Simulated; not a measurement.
**NaNbSe3 (built on the sites of a database entry of NaNbO3): following an unstable mode**

Aim: this structure of NaNbSe3 (built on the sites of a database entry of NaNbO3) is to be tested for unstable modes, and one is followed downhill.

Program: an electronic-structure code. Level of theory: DFT PBEsol, scalar-relativistic, plane waves, PAW. Results are calculated unless marked as measured.

This is a report of a sequence of runs, with most program output left out.

The structure was built from a prototype and need not be the compound's stable phase.

### 1. The starting structure

Symmetry: Pm-3m, No. 221, cubic system. The conventional cell has a = 5.032 Å, b = 5.032 Å, c = 5.032 Å, α = 90.00°, β = 90.00°, γ = 90.00°. Nearest to Na lie 12 Se at 3.56 Å. Nearest to Nb lie 6 Se at 2.52 Å. Nearest to Se lie 2 Nb at 2.52 Å and 4 Na at 3.56 Å. Farther neighbours and most contacts between anions are not listed.

Coordinates:

```cif
data_structure
_symmetry_space_group_name_H-M 'P 1'
_symmetry_Int_Tables_number 1
_cell_length_a 5.0316
_cell_length_b 5.0316
_cell_length_c 5.0316
_cell_angle_alpha 90.000
_cell_angle_beta 90.000
_cell_angle_gamma 90.000
_cell_volume 127.38
loop_
_atom_site_label
_atom_site_type_symbol
_atom_site_fract_x
_atom_site_fract_y
_atom_site_fract_z
_atom_site_occupancy
Na1 Na 0.00000 0.00000 0.00000 1
Nb2 Nb 0.50000 0.50000 0.50000 1
Se3 Se 0.50000 0.50000 0.00000 1
Se4 Se 0.00000 0.50000 0.50000 1
Se5 Se 0.50000 0.00000 0.50000 1
```

### 2. The dispersion

The cell comes from relaxations at this level that are not shown. Stability and thermal properties need the whole zone. Linear response on a 2×2×2 q mesh gives force constants as far as a supercell of that size would.

Input file input.yaml:

```yaml
crystal:
  lattice:
    - [5.0315559458, 0.0, 0.0]
    - [0.0, 5.0315559458, 0.0]
    - [0.0, 0.0, 5.0315559458]
  atoms:
    - { symbol: Na, position: [0.0, 0.0, 0.0] }
    - { symbol: Nb, position: [0.5, 0.5, 0.5] }
    - { symbol: Se, position: [0.5, 0.5, 0.0] }
    - { symbol: Se, position: [0.0, 0.5, 0.5] }
    - { symbol: Se, position: [0.5, 0.0, 0.5] }
kpoints:
  mp_grid: { grid: [8, 8, 8] }
hamiltonian:
  xc: pbesol
scf:
  occupations: { method: methfessel_paxton, width: 0.2 }
output:
  eigenvalues: true
phonons:
  method: dfpt
  qmesh: [2, 2, 2]
  temperatures: { t_max: 1000, t_step: 50 }
  qpath:
    path:
      - [[0.0, 0.0, 0.0], [0.0, 0.5, 0.0], [0.5, 0.5, 0.0], [0.0, 0.0, 0.0], [0.5, 0.5, 0.5], [0.0, 0.5, 0.0]]
      - [[0.5, 0.5, 0.5], [0.5, 0.5, 0.0]]
    npoints: 10
```

Command:

```bash
$ dft run input.yaml --threads 8 --pin off --max-ram 14336MiB --backend cpu --events-out ev --progress --plain --runs-dir out
```

It took 6.2 min on 8 threads of Arm Neoverse N1, shared host; peak memory 2 GiB.

This step gave:

```
volume per atom                                         : 25.48 Å³
gap on the k-mesh                                       : 0 eV
sum-rule residual before enforcement                    : 4.18e-5 eV/Å²
lowest frequency on the path                            : -140.7 cm⁻¹
point group                                             : m-3m
highest frequency on the path or at a solved wavevector : 288.2 cm⁻¹
highest optical mode at the zone centre (no LO-TO term) : 232.8 cm⁻¹
lowest optical zone-centre mode                         : -41.73 cm⁻¹
lowest mode on the q mesh (acoustic modes at Γ apart)   : -140.7 cm⁻¹
```

Frequencies (cm⁻¹) solved at each irreducible wavevector; negative means imaginary. Frequencies by wavevector, by row:

| q in reciprocal lattice units | star | mode 1 | mode 2 | mode 3 | mode 4 | mode 13 | mode 14 | mode 15 |
| --- | --- | --- | --- | --- | --- | --- | --- | --- |
| 0 0 0 | 1 | -41.7 | -41.7 | -41.7 | 0 | 232.8 | 232.8 | 232.8 |
| 0 0 -0.5 | 3 | -36.9 | -36.9 | -31.2 | -31.2 | 229.3 | 229.3 | 247.4 |
| 0 -0.5 -0.5 | 3 | -58.5 | -53.2 | -35.9 | -35.9 | 185.6 | 226.1 | 268.3 |
| -0.5 -0.5 -0.5 | 1 | -140.7 | -140.7 | -58.4 | -58.4 | 183.2 | 183.2 | 286.1 |

Interpolated from a 2×2×2 q mesh. The phonon branches at the labelled points (cm⁻¹):

| point | branch 1 | branch 2 | branch 3 | branch 4 | branch 12 | branch 13 | branch 14 | branch 15 |
| --- | --- | --- | --- | --- | --- | --- | --- | --- |
| Γ | -42 | -42 | -42 | 0 | 56 | 233 | 233 | 233 |
| halfway | -40 | -40 | -32 | -12 | 133 | 231 | 231 | 240 |
| X | -37 | -37 | -31 | -31 | 185 | 229 | 229 | 247 |
| halfway | -43 | -38 | -36 | -35 | 174 | 185 | 228 | 267 |
| M | -58 | -53 | -36 | -36 | 186 | 186 | 226 | 268 |
| halfway | -39 | -38 | -36 | -26 | 135 | 200 | 230 | 260 |
| Γ | -42 | -42 | -42 | 0 | 56 | 233 | 233 | 233 |
| halfway | -40 | -38 | -38 | -25 | 136 | 191 | 191 | 279 |
| R | -141 | -141 | -58 | -58 | 183 | 183 | 183 | 286 |
| halfway | -43 | -39 | -37 | -34 | 156 | 182 | 185 | 285 |
| X | -37 | -37 | -31 | -31 | 185 | 229 | 229 | 247 |
| jump to R | -141 | -141 | -58 | -58 | 183 | 183 | 183 | 286 |
| halfway | -94 | -58 | -34 | -34 | 162 | 184 | 184 | 287 |
| M | -58 | -53 | -36 | -36 | 186 | 186 | 226 | 268 |

Symmetry leaves 4 wavevectors to solve. The lowest mode among them, the acoustic zeros apart, lies at q = (-0.5, -0.5, -0.5) and is imaginary, 140.7i cm⁻¹, so the energy falls along it.

### 3. The mode frozen in, largest atomic shift 0 Å

The mode followed lies at q = (-0.5, -0.5, -0.5) with frequency 140.7i cm⁻¹ and is 2-fold degenerate, the softest among the wavevectors solved. At small amplitude the distorted cell has space group no. 139 by a symmetry search on the positions. The undistorted cell that holds it gives the zero of energy on the same k mesh.

System of this step: NaNbSe3 (built on the sites of a database entry of NaNbO3). The structure is cubic, space group Pm-3m (No. 221). The conventional cell has a = 5.032 Å, b = 5.032 Å, c = 5.032 Å, α = 90.00°, β = 90.00°, γ = 90.00°. Nearest to Na lie 12 Se at 3.56 Å. Nearest to Nb lie 6 Se at 2.52 Å. Nearest to Se lie 2 Nb at 2.52 Å and 4 Na at 3.56 Å. Farther neighbours and most contacts between anions are not listed.

Input file input.yaml:

```yaml
crystal:
  lattice:
    - [5.0315559458, 5.0315559458, 0.0]
    - [5.0315559458, 0.0, 5.0315559458]
    - [5.0315559458, 0.0, -5.0315559458]
  atoms:
    - { symbol: Na, position: [0.0, 0.0, 0.0] }
    - { symbol: Na, position: [0.0, 0.5, 0.5] }
    - { symbol: Nb, position: [0.5, 0.25, 0.75] }
    - { symbol: Nb, position: [0.5, 0.75, 0.25] }
    - { symbol: Se, position: [0.5, 0.0, 0.0] }
    - { symbol: Se, position: [0.5, 0.5, 0.5] }
    - { symbol: Se, position: [0.5, 0.0, 0.5] }
    - { symbol: Se, position: [0.5, 0.5, 0.0] }
    - { symbol: Se, position: [0.0, 0.5, 0.0] }
    - { symbol: Se, position: [0.0, 0.0, 0.5] }
kpoints:
  mp_grid: { grid: [8, 8, 8] }
hamiltonian:
  xc: pbesol
scf:
  occupations: { method: methfessel_paxton, width: 0.2 }
output:
  forces: true
  stress: true
  eigenvalues: true
```

The job ended after 7.1 s (8 threads; peak memory 1.4 GiB).

This step gave:

```
pressure                         : -0.08098 GPa
energy from the undistorted cell : 0 meV/atom
```

The run ends at a pressure of -0.08 GPa.

### 4. The mode frozen in, largest atomic shift 0.04 Å

The atoms are moved along the unstable eigenvector, the largest shift by 0.04 Å, with the cell fixed.

Input file input.yaml:

```yaml
crystal:
  lattice:
    - [5.0315559458, 5.0315559458, 0.0]
    - [5.0315559458, 0.0, 5.0315559458]
    - [5.0315559458, 0.0, -5.0315559458]
  atoms:
    - { symbol: Na, position: [0.0, 0.0, 0.0] }
    - { symbol: Na, position: [0.0, 0.5, 0.5] }
    - { symbol: Nb, position: [0.5, 0.25, 0.75] }
    - { symbol: Nb, position: [0.5, 0.75, 0.25] }
    - { symbol: Se, position: [0.5, 0.0019874568, -0.0019874568] }
    - { symbol: Se, position: [0.5, 0.4980125432, 0.5019874568] }
    - { symbol: Se, position: [0.5, 0.0019874568, 0.5019874568] }
    - { symbol: Se, position: [0.5, 0.4980125432, -0.0019874568] }
    - { symbol: Se, position: [-0.0079498271, 0.5039749136, 0.0039749136] }
    - { symbol: Se, position: [0.0079498271, -0.0039749136, 0.4960250864] }
kpoints:
  mp_grid: { grid: [8, 8, 8] }
hamiltonian:
  xc: pbesol
scf:
  occupations: { method: methfessel_paxton, width: 0.2 }
output:
  forces: true
  stress: true
  eigenvalues: true
```

Run time: 14 s. Hardware: 8 threads; peak memory 1.7 GiB; 1.8 min of CPU time.

This step gave:

```yaml
pressure: -0.002209 GPa
energy_from_the_undistorted_cell: -0.696 meV/atom
```

The energy, extrapolated to zero smearing, is -0.70 meV/atom against the undistorted cell.

The run ends at a pressure of 0.00 GPa, with forces up to 0.027 eV/Å.

### 5. Energy along the mode, all amplitudes (two of the runs are shown above)

An imaginary frequency means negative curvature, so the energy should fall and then rise again as anharmonic terms take over.

This step gave:

```
depth at the lowest point sampled  : 0.696 meV/atom
largest atomic shift at that point : 0.04 Å
```

Energy from the parent against largest atomic shift:

```
largest atomic shift (Å)  energy from the parent (meV/atom)
                  0.0000                                  0
                  0.0400                             -0.696
                  0.0800                               -0.1
                  0.1400                               11.5
```

Displacement at unit largest shift by atom:

```csv
atom,x (Å),y (Å),z (Å),size
Na1,0.00,0.00,0.00,0.00
Na2,0.00,0.00,0.00,0.00
Nb3,0.00,0.00,0.00,0.00
Nb4,0.00,0.00,0.00,0.00
Se5,0.00,0.00,0.50,0.50
Se6,0.00,0.00,-0.50,0.50
Se7,0.50,0.00,0.00,0.50
Se8,-0.50,0.00,0.00,0.50
Se9,0.00,-1.00,0.00,1.00
Se10,0.00,1.00,0.00,1.00
```

The lowest of the steps tried is at 0.04 Å, 0.696 meV/atom below the parent; the bottom of the well need not coincide with a step.

### 6. Relaxing from the distorted cell

Starting from the lowest point found, all atoms and the cell are let go, so that strain and other modes of the same symmetry can join in.

Changes to input.yaml since step 4:

```diff
@@ -26 +26,6 @@
   eigenvalues: true
+relax:
+  adjacent_minimum: "off"
+  f_tol: 0.002
+  max_steps: 120
+  cell: { stress_tol: 0.03 }
```

Wall time 1.9 min (8 threads); peak memory 1.8 GiB.

Relaxation path:

```csv
step,energy less that of the first step (eV),largest force component (eV/Å),pressure (GPa),volume (Å³)
1,0.0000,0.0274,0.00,254.76
2,-0.0002,0.0228,0.00,254.79
3,-0.0004,0.0272,0.01,254.95
4,-0.0003,0.0311,-0.01,254.94
5,-0.0004,0.0092,0.00,254.93
6,-0.0005,0.0002,0.00,254.90
7*,-0.0005,0.0002,0.00,254.90
```

Relaxation steps marked * repeat the geometry before them on a plane-wave basis chosen anew for their cell, so energy and pressure can jump there. Relaxation step 4 was tried and not accepted.

Forces are held to the 16 operations that the run works with; a distortion that breaks them can't arise in this run.

```csv
"conventional cell, symmetrised",before,after,change
a (Å),7.116,7.115,-0.0 %
b (Å),7.116,7.115,-0.0 %
c (Å),10.063,10.071,+0.1 %
volume (Å³/atom),25.48,25.49,+0.1 %
```

Final coordinates:

```xyz
10
Lattice="5.0309 5.0356 0.0000 5.0309 0.0000 5.0309 5.0309 0.0000 -5.0309" Properties=species:S:1:pos:R:3 pbc="T T T"
Na    0.0000    0.0000    0.0000
Na    5.0309    0.0000    0.0000
Nb    7.5464    2.5178   -2.5155
Nb    7.5464    2.5178    2.5155
Se    2.5155    2.5178    0.0246
Se    7.5464    2.5178   -0.0246
Se    5.0556    2.5178   -2.5155
Se    5.0063    2.5178    2.5155
Se    2.5155   -0.0494    2.5155
Se    2.5155    0.0494   -2.5155
```

This step gave:

```yaml
pressure: 0.001836 GPa
volume_per_atom: 25.49 Å³
```

The distorted start has space group I4/mmm; the relaxation ends in I4/mmm.

### 7. Results

```
unstable mode of the parent                                                      : q = (-0.5, -0.5, -0.5), 141i cm⁻¹
depth at the lowest point sampled                                                : 0.696 meV/atom
largest atomic shift at that point                                               : 0.04 Å
space group reached (within 0.01 Å)                                              : I4/mmm
energy gained over the parent (first relaxation, on the mesh of the frozen mode) : 0.855 meV/atom
volume per atom, phase reached                                                   : 25.5 Å³
```

In words: Along this mode the structure falls into I4/mmm, 0.855 meV/atom below the parent. At the parent's cell the well is 0.696 meV/atom deep on the steps tried, with its lowest point at a shift of 0.04 Å. Relaxing atoms and cell changes the gain by +0.16 meV/atom against the lowest step (energies at zero smearing). The modes of the phase reached were not computed on this path. How so shallow a well moves with the k mesh was not tested. Of the 4 patterns followed to their end from this parent, this one ends 112 meV/atom above the lowest, P4/mbm. Each path keeps the symmetry of its pattern, so a lower phase may lie along a pattern not tried. With no gap, or one that is small against the smearing, the frequencies hang on the k mesh and the smearing, most of all near Kohn anomalies. A phonon run warned that its eigensolver left some bands unconverged in a pass. The starting cell was built on a prototype and not taken from a measurement, so the phase need not exist.

[Logs are printed without paths, hosts, clocks, repeated set-up lines and the standing remarks that a program may print on its own settings, such as how far it seeks lower states.]

[Hosts, paths, dates, database ids (printed as entryN), source tags and the programs' standing remarks are cut or masked in the printed files.]
